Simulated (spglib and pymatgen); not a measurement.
Space group P4/nmm, origin choice 1 (No. 129); a = b = 3.1029 Å, c = 9.0733 Å, α = β = γ = 90.00°

```json
[
 {"atom": "Zr", "site": "2c", "symmetry": "4mm", "x": "0.5000", "y": "0.0000", "z": "0.1265"},
 {"atom": "Cd", "site": "2c", "symmetry": "4mm", "x": "0.0000", "y": "0.5000", "z": "0.3812"}
]
```

Q: Expand the sites to the full conventional cell.

A: 4 atoms, in fractional coordinates:

```tsv
atom	x	y	z
Zr	0.0000	0.5000	0.8735
Zr	0.5000	0.0000	0.1265
Cd	0.0000	0.5000	0.3812
Cd	0.5000	0.0000	0.6188
```

The structure is the DFT-relaxed one (GGA, GGA+U or r2SCAN) of Materials Project entry mp-1017540. By spglib and pymatgen, symprec 0.01 Å.
